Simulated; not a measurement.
**Converging the field response of a PbZrO3 (001), ZrO2 faces film**

Which settings does the induced dipole of a PbZrO3 (001), ZrO2 faces film need, and which can be cut?

Method: plane-wave DFT, PBE, built-in PAW, in the first sound run; inputs show where later runs differ.

## 1. The starting structure

The cell holds 13 atoms: 3 Zr, 8 O and 2 Pb. Its edges and angles: a = 4.160 Å, b = 4.160 Å, c = 26.320 Å, α = 90.0°, β = 90.0°, γ = 90.0°. It derives from PbZrO3 (perovskite PbZrO3). Vacuum lies along c.

Coordinates:

```cif
data_structure
_symmetry_space_group_name_H-M 'P 1'
_symmetry_Int_Tables_number 1
_cell_length_a 4.1600
_cell_length_b 4.1600
_cell_length_c 26.3200
_cell_angle_alpha 90.000
_cell_angle_beta 90.000
_cell_angle_gamma 90.000
_cell_volume 455.48
loop_
_atom_site_label
_atom_site_type_symbol
_atom_site_fract_x
_atom_site_fract_y
_atom_site_fract_z
_atom_site_occupancy
Zr1 Zr 0.50000 0.50000 0.34195 1
O2 O 0.00000 0.50000 0.34195 1
O3 O 0.50000 0.00000 0.34195 1
Pb4 Pb 0.00000 0.00000 0.42097 1
O5 O 0.50000 0.50000 0.42097 1
Zr6 Zr 0.50000 0.50000 0.50000 1
O7 O 0.00000 0.50000 0.50000 1
O8 O 0.50000 0.00000 0.50000 1
Pb9 Pb 0.00000 0.00000 0.57903 1
O10 O 0.50000 0.50000 0.57903 1
Zr11 Zr 0.50000 0.50000 0.65805 1
O12 O 0.00000 0.50000 0.65805 1
O13 O 0.50000 0.00000 0.65805 1
```

## 2. Single point, setting first choice

The first choice: the default cutoff of 420 eV, a 6×6×1 mesh, 18 Å of vacuum, 0.1 V/Å and a tight threshold. Each later run changes one input against this one; other functionals and files bring their own cutoffs.

Contents of input.yaml:

```yaml
crystal:
  lattice:
    - [4.16, 0.0, 0.0]
    - [0.0, 4.16, 0.0]
    - [0.0, 0.0, 26.32]
  atoms:
    - { symbol: Zr, position: [0.5, 0.5, 0.3419452888] }
    - { symbol: O, position: [0.0, 0.5, 0.3419452888] }
    - { symbol: O, position: [0.5, 0.0, 0.3419452888] }
    - { symbol: Pb, position: [0.0, 0.0, 0.4209726444] }
    - { symbol: O, position: [0.5, 0.5, 0.4209726444] }
    - { symbol: Zr, position: [0.5, 0.5, 0.5] }
    - { symbol: O, position: [0.0, 0.5, 0.5] }
    - { symbol: O, position: [0.5, 0.0, 0.5] }
    - { symbol: Pb, position: [0.0, 0.0, 0.5790273556] }
    - { symbol: O, position: [0.5, 0.5, 0.5790273556] }
    - { symbol: Zr, position: [0.5, 0.5, 0.6580547112] }
    - { symbol: O, position: [0.0, 0.5, 0.6580547112] }
    - { symbol: O, position: [0.5, 0.0, 0.6580547112] }
kpoints:
  mp_grid: { grid: [6, 6, 1] }
hamiltonian:
  xc: pbe
scf:
  occupations: { method: fixed }
  convergence: { dr2_threshold: 1.0e-10 }
efield:
  axis: 3
  dipole_correction: true
  ramp_position: 0.97
  ramp_width: 0.06
  amplitude: 0.1
output:
  write_potential: true
  write_density: true
  volumetric_format: npy
```

Run with:

```bash
> dft run input.yaml --threads 4 --pin off --max-ram 6144MiB --backend cpu --events-out ev --progress --plain --runs-dir out
```

Numbers of over 12 decimals in the logs are rounded to 6 here.

Log:

```text
Engine: dft, x86_64-unknown-linux-gnu
Pseudopotentials: kind: paw
Pseudopotential: Zr, paw, valence charge 12, recommended cutoff 420 eV (normal), Zr.paw
Pseudopotential: O, paw, valence charge 6, recommended cutoff 420 eV (normal), O.paw
Pseudopotential: Pb, paw, valence charge 14, recommended cutoff 420 eV (normal), Pb.paw
Functional definition: PBE
  parameter kappa = 0.804
  parameter beta = 0.066725
  exchange = pbe_x(kappa = kappa, mu = beta*pi^2/3)
  correlation = pbe_c(beta = beta)
Crystal: 13 atoms, lattice volume = 455.483 Å³
Basis set: ecut = 420 eV, 8831 PW (Γ)
Bands: 69, of which v1, the nominal top of the filled ones, is band 56 counted from 1 (55 counted from 0)
Symmetry: 8 space group operations
k-points: 10 of 36
Non-local potential: Zr, projectors of the file, l = 0: 3, l = 1: 2, l = 2: 2, l = 3: 2
Non-local potential: O, projectors of the file, l = 0: 2, l = 1: 2, l = 2: 1
Non-local potential: Pb, projectors of the file, l = 0: 2, l = 1: 2, l = 2: 2, l = 3: 2
PAW form: soft (Blöchl's): semilocal exchange-correlation on the pseudo side does not see the compensation charge
PAW one-centre angular grid: Zr, 590 points (default); XC on 64 Gauss nodes
PAW one-centre angular grid: O, 110 points (default); XC on 64 Gauss nodes
PAW one-centre angular grid: Pb, 590 points (default); XC on 64 Gauss nodes
Initial density: superposition of atomic densities (neutral atoms: chi_scale 0, normalization atom, screened)
Initial wavefunctions: pseudopotential atomic-orbital guess
Functional: x = pbe(κ = 0.804, μ = 0.219515), c = pbe(β = 0.066725)
SCF iter   1: F=—  HF=-40937.022314 eV  |F-HF|=—  |Δ(HF+E_count)|=         —  Δρ=1.16e-1  dr2=7.38e1  ethr=3.10e-3  p=0.109 e·Å  D=4.33e-2 V/Å  ΔV_dip=-1.14 eV  dr2_dipole=2.10e-3  V_vac-E_F(+/−)=11.12/9.85 eV  ⟨swp⟩=5.0  Hψ=2385  notcnv=0  defer=100
efield: sawtooth ramp at fractional position 0.9700 (set: `efield.ramp_position`, or a place that a band, a saddle search or an elastic batch's reference lends), width 0.0600; the density the first Hamiltonian is built on has a dipole p = 0.109 e·Å; the dipole correction subtracts the counter field D = 4.33e-2 V/Å, which shifts the + side's vacuum level by -1.14 eV against the − side's; the planar-averaged density in the ramp window peaks in size at 3.8e-6 e/Å³
preconditioner: auto → Resta (q_TF=auto, 2.159 Å⁻¹)  ε∞=2.2  [insulator: Δε(μ)=5.119 eV  Ē_g=16.630 eV  n_scr=82 (ndim 8)  ℏωp=17.9 eV  f_vac=0.536  ε∞_Penn≈2.2  vacuum switching on, ρ_ref=2.0e-2 e/Å³]
SCF iter   2: F=—  HF=-40920.034517 eV  |F-HF|=—  |Δ(HF+E_count)|=    1.70e1  Δρ=7.55e-2  dr2=1.65e1  ethr=3.10e-3  p=0.081 e·Å  D=3.24e-2 V/Å  ΔV_dip=-0.85 eV  dr2_dipole=3.03e-3  V_vac-E_F(+/−)=5.35/3.80 eV  ⟨swp⟩=3.9  Hψ=1845  notcnv=0  defer=90  κ⁻¹=1.0e0(r=1)
SCF iter   3: F=—  HF=-40916.602429 eV  |F-HF|=—  |Δ(HF+E_count)|=    3.43e0  Δρ=1.69e-2  dr2=1.73e0  ethr=3.10e-3  p=0.103 e·Å  D=4.08e-2 V/Å  ΔV_dip=-1.07 eV  dr2_dipole=1.31e-3  V_vac-E_F(+/−)=6.62/5.29 eV  ⟨swp⟩=2.8  Hψ=1318  notcnv=0  defer=95  κ⁻¹=6.1e-3(r=2)
SCF iter   4: F=—  HF=-40916.165517 eV  |F-HF|=—  |Δ(HF+E_count)|=   4.37e-1  Δρ=7.93e-3  dr2=2.17e-1  ethr=1.54e-3  p=0.074 e·Å  D=2.94e-2 V/Å  ΔV_dip=-0.77 eV  dr2_dipole=2.80e-3  V_vac-E_F(+/−)=5.02/3.38 eV  ⟨swp⟩=3.0  Hψ=1104  notcnv=0  defer=97  κ⁻¹=3.5e-3(r=3)
SCF iter   5: F=—  HF=-40916.137276 eV  |F-HF|=—  |Δ(HF+E_count)|=   2.82e-2  Δρ=2.50e-3  dr2=2.42e-2  ethr=1.94e-4  p=0.095 e·Å  D=3.77e-2 V/Å  ΔV_dip=-0.99 eV  dr2_dipole=2.39e-4  V_vac-E_F(+/−)=4.93/3.52 eV  ⟨swp⟩=3.0  Hψ=912  notcnv=0  defer=109  κ⁻¹=3.9e-4(r=4)
SCF iter   6: F=—  HF=-40916.135466 eV  |F-HF|=—  |Δ(HF+E_count)|=   1.81e-3  Δρ=9.07e-4  dr2=2.46e-3  ethr=2.16e-5  p=0.089 e·Å  D=3.54e-2 V/Å  ΔV_dip=-0.93 eV  dr2_dipole=2.29e-5  V_vac-E_F(+/−)=4.95/3.48 eV  ⟨swp⟩=2.5  Hψ=1073  notcnv=0  defer=109  κ⁻¹=4.0e-5(r=5)
SCF iter   7: F=—  HF=-40916.136569 eV  |F-HF|=—  |Δ(HF+E_count)|=   1.10e-3  Δρ=4.63e-4  dr2=5.95e-4  ethr=2.19e-6  p=0.091 e·Å  D=3.61e-2 V/Å  ΔV_dip=-0.95 eV  dr2_dipole=1.23e-6  V_vac-E_F(+/−)=4.93/3.47 eV  ⟨swp⟩=2.8  Hψ=980  notcnv=0  defer=108  κ⁻¹=4.1e-6(r=6)
SCF iter   8: F=—  HF=-40916.137016 eV  |F-HF|=—  |Δ(HF+E_count)|=   4.47e-4  Δρ=1.42e-4  dr2=9.13e-5  ethr=5.31e-7  p=0.091 e·Å  D=3.60e-2 V/Å  ΔV_dip=-0.95 eV  dr2_dipole=7.09e-7  V_vac-E_F(+/−)=4.90/3.44 eV  ⟨swp⟩=2.4  Hψ=1044  notcnv=0  defer=106  κ⁻¹=1.7e-6(r=7)
SCF iter   9: F=—  HF=-40916.137011 eV  |F-HF|=—  |Δ(HF+E_count)|=   4.79e-6  Δρ=5.46e-5  dr2=9.70e-6  ethr=8.15e-8  p=0.091 e·Å  D=3.61e-2 V/Å  ΔV_dip=-0.95 eV  dr2_dipole=6.25e-8  V_vac-E_F(+/−)=4.90/3.44 eV  ⟨swp⟩=2.0  Hψ=872  notcnv=0  defer=99  κ⁻¹=7.4e-8(r=8)
SCF iter  10: F=—  HF=-40916.137322 eV  |F-HF|=—  |Δ(HF+E_count)|=   3.11e-4  Δρ=1.72e-5  dr2=1.33e-6  ethr=8.66e-9  p=0.091 e·Å  D=3.60e-2 V/Å  ΔV_dip=-0.95 eV  dr2_dipole=3.18e-8  V_vac-E_F(+/−)=4.90/3.44 eV  ⟨swp⟩=2.0  Hψ=1046  notcnv=0  defer=94  κ⁻¹=1.2e-7(r=8)
SCF iter  11: F=—  HF=-40916.137322 eV  |F-HF|=—  |Δ(HF+E_count)|=   2.92e-7  Δρ=7.52e-6  dr2=1.47e-7  ethr=1.18e-9  p=0.091 e·Å  D=3.60e-2 V/Å  ΔV_dip=-0.95 eV  dr2_dipole=4.88e-9  V_vac-E_F(+/−)=4.90/3.44 eV  ⟨swp⟩=2.0  Hψ=916  notcnv=0  defer=94  κ⁻¹=2.0e-7(r=8)
SCF iter  12: F=—  HF=-40916.137323 eV  |F-HF|=—  |Δ(HF+E_count)|=   1.42e-7  Δρ=3.25e-6  dr2=2.76e-8  ethr=1.31e-10  p=0.091 e·Å  D=3.60e-2 V/Å  ΔV_dip=-0.95 eV  dr2_dipole=4.14e-10  V_vac-E_F(+/−)=4.90/3.44 eV  ⟨swp⟩=2.0  Hψ=935  notcnv=0  defer=94  κ⁻¹=3.5e-7(r=8)
SCF iter  13: F=—  HF=-40916.137323 eV  |F-HF|=—  |Δ(HF+E_count)|=   3.33e-8  Δρ=1.00e-6  dr2=3.44e-9  ethr=2.47e-11  p=0.091 e·Å  D=3.60e-2 V/Å  ΔV_dip=-0.95 eV  dr2_dipole=4.98e-13  V_vac-E_F(+/−)=4.90/3.44 eV  ⟨swp⟩=2.1  Hψ=1072  notcnv=0  defer=94  κ⁻¹=2.9e-7(r=8)
SCF iter  14: F=—  HF=-40916.137323 eV  |F-HF|=—  |Δ(HF+E_count)|=   2.29e-9  Δρ=4.91e-7  dr2=9.75e-10  ethr=3.07e-12  p=0.091 e·Å  D=3.60e-2 V/Å  ΔV_dip=-0.95 eV  dr2_dipole=1.60e-11  V_vac-E_F(+/−)=4.90/3.44 eV  ⟨swp⟩=2.0  Hψ=931  notcnv=0  defer=94  κ⁻¹=1.5e-6(r=8)
SCF iter  15: F=—  HF=-40916.137323 eV  |F-HF|=—  |Δ(HF+E_count)|=  3.78e-10  Δρ=2.09e-7  dr2=1.92e-10  ethr=1.00e-12  p=0.091 e·Å  D=3.60e-2 V/Å  ΔV_dip=-0.95 eV  dr2_dipole=1.87e-12  V_vac-E_F(+/−)=4.90/3.44 eV  ⟨swp⟩=2.0  Hψ=876  notcnv=0  defer=94  κ⁻¹=6.1e-7(r=8)
SCF iter  16: F=-40916.137323 eV  HF=-40916.137323 eV  |F-HF|=2.91e-11  |Δ(HF+E_count)|=  1.16e-10  Δρ=6.63e-8  dr2=1.27e-11  ethr=1.00e-12  p=0.091 e·Å  D=3.60e-2 V/Å  ΔV_dip=-0.95 eV  dr2_dipole=1.89e-13  V_vac-E_F(+/−)=4.90/3.44 eV  ⟨swp⟩=14.6  Hψ=3230  notcnv=0
SCF 1 converged in 16 iterations: F = -40916.137323 eV  dr2 = 1.27e-11
  greatest PAW one-centre occupation: 0.995 electrons in one spin orbital (limit 2), on the Zr atom at site 5 (counted from 0), in its partial waves of l = 0
WARN: The output density's exchange-correlation potential varies sharply where the density is thin. Do not read a vacuum level from v_tot or v_xc, or from such a field of the output density. On a cell that repeats whose density bears no net charge and no dipole along the vacuum's axis use v_es (v_loc + v_h of the components); under efield.dipole_correction with no amplitude use v_es + v_field, which holds any externa [...]
SCF converged after 16 iterations
Stability not checked: this state was not tested for a lower state beside it, because the mixer in use, unlike msr1, does not test its closes by its own steps (another_mixer; see scf.mixing.algorithm and scf.lower_state_search)
Free energy (F): -40916.137323 eV
Harris-Foulkes:  -40916.137323 eV  (|F-HF|=2.91e-11)
Internal energy: -40916.137323 eV  (E = F + TS)
E sigma→0 (E₀):  -40916.137323 eV
Fermi energy:    1.492231 eV
Dipole field:    D = 0.036032 V/Å  (p = 0.090698 e·Å, saw-weighted, corrected)
Work function:   not extracted (applied field tilts the vacuum); planar V_es + V_field profile in the machine report
Levels:          The Fermi level and band energies are counted from a zero that moves with the ramp; work functions are not
--- Per-component energies (eV) ---
  E_band       = -1330.941147
  E_kinetic    = 2968.126159
  E_local      = -111077.967894  (includes V_loc(G=0)·N_el)
  E_nonlocal   = 1310.693703
  E_hartree    = 54119.150437
  E_xc         = -1520.854669
  E_vxc        = -1594.870540  (∫ρ·V_xc dr)
  E_paw        = -30924.274899  (= ΣΔE_a)
  E_vpaw       = -1175.237790  (= ΣTr[D̂ρ^β])
  E_aug_tail   = 0.019922  (compensation charges beyond the density's cutoff)
  E_efield     = -0.007436  (sawtooth field / dipole correction)
  E_vefield    = -0.005802  (∫n·V_field dr)
  E_ewald      = 44208.977354
  E_smearing   = -0.000000  (= −TS)
  E_closure    = -0.000000  (closes the sum)
  Σ components = -40916.137323   (vs F -40916.137323, Δ=0.00e0)
--- Band table (eV; the first three rows and the last of 10) ---
  k-point 0: bands = [... 52 lower, 0.7095, 0.7095, 0.8251, 0.8251, 3.8302, 4.2885, 4.2885, 4.4120, ... 9 higher]
  k-point 1: bands = [... 52 lower, 0.3028, 0.5332, 0.6182, 0.6488, 4.1654, 4.3022, 4.5103, 4.7612, ... 9 higher]
  k-point 2: bands = [... 52 lower, 0.3682, 0.4538, 0.4837, 0.5218, 4.2808, 4.3317, 4.6711, 4.8119, ... 9 higher]
  k-point 9: bands = [... 52 lower, 0.5307, 0.7652, 1.3759, 1.4922, 5.2764, 5.2764, 5.6654, 5.7366, ... 9 higher]
```

Wall time 8.8 s (4 threads of Intel Xeon Platinum 8488C (Sapphire Rapids), shared host); peak memory 1.1 GiB.

In the SCF lines HF is the Harris–Foulkes energy and dr2 the Hartree energy of the density residual, in eV; the loop may stop once dr2 is under the threshold and the program's other checks hold. Hψ counts applications of the Hamiltonian.

Numbers from this step:

* gap on the k-mesh: 2.207 eV
* dipole along the normal: 0.09070 e·Å
* equivalent conductor thickness p/(ε₀AE): 9.484 Å

Running mean over 4.16 Å of the planar mean, with the applied field; the ramp of the sawtooth is left out. Table of electron's electrostatic potential energy less the highest filled level by z:

| z (Å) | electron's electrostatic potential energy less the highest filled level (eV) |
| --- | --- |
| 4 | 3.76 |
| 5 | 3.85 |
| 6 | 3.76 |
| 7 | 1.31 |
| 8 | -0.812 |
| 9 | -2.91 |
| 10 | -4.93 |
| 11 | -5.24 |
| 12 | -5.33 |
| 13 | -5.34 |
| 14 | -5.31 |
| 15 | -5.23 |
| 16 | -5.00 |
| 17 | -3.72 |
| 18 | -1.01 |
| 19 | 0.479 |
| 20 | 3.90 |
| 21 | 4.49 |
| 22 | 4.61 |
| 23 | 4.71 |

The dipole corresponds to a conductor 9.484 Å thick.

## 3. Run, box 26.3 Å

input.yaml: that of step 2 with these lines changed.

```diff
@@ -32,2 +32,4 @@
   amplitude: 0.1
+basis:
+  ecutwfc: "250 eV"
 output:
```

Log:

```text
Warning: basis.ecutwfc = 250 eV is below the records' recommended 420 eV, and the density's cutoff is lower with it unless basis.ecutrho_ratio is high enough to keep the records' density cutoff: compare with a run at a higher cutoff
[...]
Crystal: 13 atoms, lattice volume = 455.483 Å³
Basis set: ecut = 250 eV, 4091 PW (Γ)
[...]
k-point 0: bands = [... 52 lower, 0.6484, 0.6484, 0.7636, 0.7636, 3.7841, 4.2343, 4.2343, 4.3678, ... 9 higher]
  k-point 1: bands = [... 52 lower, 0.2587, 0.4637, 0.5786, 0.6066, 4.1241, 4.2474, 4.4687, 4.7052, ... 9 higher]
  k-point 2: bands = [... 52 lower, 0.3024, 0.4171, 0.4572, 0.5209, 4.2468, 4.2752, 4.6405, 4.7636, ... 9 higher]
  k-point 9: bands = [... 52 lower, 0.5310, 0.7453, 1.3656, 1.4814, 5.2756, 5.2756, 5.6225, 5.7681, ... 9 higher]
[key lines of the parts left out:]
SCF converged after 15 iterations
Free energy (F): -40900.189480 eV
Fermi energy:    1.481424 eV
Dipole field:    D = 0.036101 V/Å  (p = 0.090873 e·Å, saw-weighted, corrected)
```

Elapsed: 3.9 s, on 4 threads; peak memory 0.72 GiB; 15 s of CPU time.

The dipole corresponds to a conductor 9.502 Å thick, +0.19 % from the first choice, at 0.44 times its CPU time.

## 4. Single point, box 26.3 Å

input.yaml: that of step 3 with these lines changed.

```diff
@@ -33,3 +33,3 @@
 basis:
-  ecutwfc: "250 eV"
+  ecutwfc: "330 eV"
 output:
```

Log:

```text
[...]
Crystal: 13 atoms, lattice volume = 455.483 Å³
Basis set: ecut = 330 eV, 6173 PW (Γ)
Bands: 69, of which v1, the nominal top of the filled ones, is band 56 counted from 1 (55 counted from 0)
Symmetry: 8 space group operations
k-points: 10 of 36
[...]
k-point 0: bands = [... 52 lower, 0.7160, 0.7160, 0.8317, 0.8317, 3.8235, 4.2807, 4.2807, 4.4077, ... 9 higher]
  k-point 1: bands = [... 52 lower, 0.3051, 0.5398, 0.6207, 0.6552, 4.1605, 4.2944, 4.5057, 4.7544, ... 9 higher]
  k-point 2: bands = [... 52 lower, 0.3779, 0.4530, 0.4937, 0.5173, 4.2733, 4.3239, 4.6662, 4.8056, ... 9 higher]
  k-point 9: bands = [... 52 lower, 0.5236, 0.7554, 1.3688, 1.4850, 5.2687, 5.2687, 5.6605, 5.7336, ... 9 higher]
[key lines of the parts left out:]
SCF converged after 16 iterations
Free energy (F): -40914.616924 eV
Fermi energy:    1.484953 eV
Dipole field:    D = 0.036043 V/Å  (p = 0.090726 e·Å, saw-weighted, corrected)
```

Elapsed: 6.2 s, on 4 threads; peak memory 0.89 GiB.

The dipole corresponds to a conductor 9.487 Å thick, +0.03 % from the first choice, at 0.70 times its CPU time.

## 5. Single point, box 26.3 Å (run 2)

input.yaml: that of step 4 with these lines changed.

```diff
@@ -33,3 +33,3 @@
 basis:
-  ecutwfc: "330 eV"
+  ecutwfc: "600 eV"
 output:
```

Log:

```text
[...]
Crystal: 13 atoms, lattice volume = 455.483 Å³
Basis set: ecut = 600 eV, 15293 PW (Γ)
Bands: 69, of which v1, the nominal top of the filled ones, is band 56 counted from 1 (55 counted from 0)
Symmetry: 8 space group operations
k-points: 10 of 36
[...]
k-point 0: bands = [... 52 lower, 0.7093, 0.7093, 0.8249, 0.8249, 3.8301, 4.2886, 4.2886, 4.4119, ... 9 higher]
  k-point 1: bands = [... 52 lower, 0.3026, 0.5330, 0.6182, 0.6486, 4.1653, 4.3024, 4.5101, 4.7615, ... 9 higher]
  k-point 2: bands = [... 52 lower, 0.3680, 0.4537, 0.4835, 0.5217, 4.2808, 4.3319, 4.6709, 4.8122, ... 9 higher]
  k-point 9: bands = [... 52 lower, 0.5306, 0.7653, 1.3760, 1.4923, 5.2765, 5.2765, 5.6656, 5.7364, ... 9 higher]
[key lines of the parts left out:]
SCF converged after 16 iterations
Free energy (F): -40916.187818 eV
Fermi energy:    1.492316 eV
Dipole field:    D = 0.036034 V/Å  (p = 0.090702 e·Å, saw-weighted, corrected)
```

Wall time 15 s (4 threads); peak memory 1.7 GiB.

The dipole corresponds to a conductor 9.484 Å thick, +0.00 % from the first choice, at 1.7 times its CPU time.

## 6. Run, box 26.3 Å (run 2)

input.yaml: that of step 5 with these lines changed.

```diff
@@ -20,3 +20,3 @@
 kpoints:
-  mp_grid: { grid: [6, 6, 1] }
+  mp_grid: { grid: [1, 1, 1] }
 hamiltonian:
@@ -32,4 +32,2 @@
   amplitude: 0.1
-basis:
-  ecutwfc: "600 eV"
 output:
```

Log:

```text
[...]
Crystal: 13 atoms, lattice volume = 455.483 Å³
Basis set: ecut = 420 eV, 8831 PW (Γ)
Bands: 69, of which v1, the nominal top of the filled ones, is band 56 counted from 1 (55 counted from 0)
Symmetry: 8 space group operations
k-points: 1
[...]
Internal energy: -40890.400407 eV  (E = F + TS)
E sigma→0 (E₀):  -40890.400407 eV
Fermi energy:    1.441015 eV
Dipole field:    D = 0.040948 V/Å  (p = 0.103074 e·Å, saw-weighted, corrected)
Work function:   not extracted (applied field tilts the vacuum); planar V_es + V_field profile in the machine report
[...]
--- Band table (eV) ---
  k-point 0: bands = [... 52 lower, 1.3665, 1.3665, 1.4410, 1.4410, 2.3703, 2.3703, 2.6543, 2.7749, ... 9 higher]
[key lines of the parts left out:]
SCF converged after 16 iterations
Free energy (F): -40890.400407 eV
```

Wall time 1.2 s (4 threads); peak memory 0.53 GiB; 3.9 s of CPU time.

The dipole corresponds to a conductor 10.778 Å thick, +13.64 % from the first choice, at 0.12 times its CPU time.

## 7. Run, box 26.3 Å (run 3)

input.yaml: that of step 6 with these lines changed.

```diff
@@ -20,3 +20,3 @@
 kpoints:
-  mp_grid: { grid: [1, 1, 1] }
+  mp_grid: { grid: [2, 2, 1] }
 hamiltonian:
```

Log:

```text
[...]
Crystal: 13 atoms, lattice volume = 455.483 Å³
Basis set: ecut = 420 eV, 8831 PW (Γ)
Bands: 69, of which v1, the nominal top of the filled ones, is band 56 counted from 1 (55 counted from 0)
Symmetry: 8 space group operations
k-points: 3 of 4
[...]
Work function:   not extracted (applied field tilts the vacuum); planar V_es + V_field profile in the machine report
[...]
--- Band table (eV) ---
  k-point 0: bands = [... 52 lower, 0.7642, 0.7642, 0.8736, 0.8736, 3.8278, 4.1592, 4.1592, 4.3279, ... 9 higher]
  k-point 1: bands = [... 52 lower, 0.3704, 0.4805, 0.5722, 0.6577, 3.6951, 4.2154, 4.6538, 4.7062, ... 9 higher]
  k-point 2: bands = [... 52 lower, 0.5190, 0.8152, 1.4406, 1.5508, 5.2465, 5.2465, 5.5761, 5.7516, ... 9 higher]
[key lines of the parts left out:]
SCF converged after 16 iterations
Free energy (F): -40914.938837 eV
Fermi energy:    1.550814 eV
Dipole field:    D = 0.036504 V/Å  (p = 0.091886 e·Å, saw-weighted, corrected)
```

Run time: 2 s. Hardware: 4 threads; peak memory 0.85 GiB; 7.3 s of CPU time.

The dipole corresponds to a conductor 9.608 Å thick, +1.31 % from the first choice, at 0.22 times its CPU time.

## 8. Run, box 26.3 Å (run 4)

input.yaml: that of step 7 with these lines changed.

```diff
@@ -20,3 +20,3 @@
 kpoints:
-  mp_grid: { grid: [2, 2, 1] }
+  mp_grid: { grid: [3, 3, 1] }
 hamiltonian:
```

Log:

```text
[...]
Crystal: 13 atoms, lattice volume = 455.483 Å³
Basis set: ecut = 420 eV, 8831 PW (Γ)
Bands: 69, of which v1, the nominal top of the filled ones, is band 56 counted from 1 (55 counted from 0)
Symmetry: 8 space group operations
k-points: 3 of 9
[...]
Work function:   not extracted (applied field tilts the vacuum); planar V_es + V_field profile in the machine report
[...]
--- Band table (eV) ---
  k-point 0: bands = [... 52 lower, 0.7225, 0.7225, 0.8380, 0.8380, 3.8268, 4.2623, 4.2623, 4.4107, ... 9 higher]
  k-point 1: bands = [... 52 lower, 0.3785, 0.4569, 0.4938, 0.5260, 4.2733, 4.3052, 4.6649, 4.7872, ... 9 higher]
  k-point 2: bands = [... 52 lower, 0.4218, 0.4509, 1.0456, 1.1612, 4.4050, 4.6789, 5.2510, 5.5004, ... 9 higher]
[key lines of the parts left out:]
SCF converged after 16 iterations
Free energy (F): -40915.995146 eV
Fermi energy:    1.161203 eV
Dipole field:    D = 0.036070 V/Å  (p = 0.090793 e·Å, saw-weighted, corrected)
```

Run time: 3.8 s. Hardware: 4 threads; peak memory 0.79 GiB.

The dipole corresponds to a conductor 9.494 Å thick, +0.10 % from the first choice, at 0.41 times its CPU time.

[end of part 1 of 3]

[Logs are printed without paths, hosts, clocks, repeated set-up lines and the standing remarks that a program may print on its own settings, such as how far it seeks lower states.]

[Hosts, paths, dates, database ids (printed as entryN), source tags and the programs' standing remarks are cut or masked in the printed files.]

[Maps of the electrostatic potential energy from the program leave out the sawtooth potential of an applied field or a dipole correction, so their vacuum need not be flat; planar profiles and work functions include it.]
